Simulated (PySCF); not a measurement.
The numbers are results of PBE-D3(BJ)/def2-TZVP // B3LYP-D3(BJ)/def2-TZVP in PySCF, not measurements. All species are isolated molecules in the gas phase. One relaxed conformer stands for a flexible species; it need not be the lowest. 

Reference species (SMILES): `B[C](F)F` (H–B–C–F torsion 180°) (neutral, multiplicity 2).

```yaml
highest_occupied_spin_orbital: -6.03 eV
```

Changed species: `F[C](F)Cl` (radical fragment; the reference has radical fragment).

Predict the effect on the highest occupied spin orbital.

the highest occupied spin orbital goes up by 0.32 eV, to -5.71 eV.
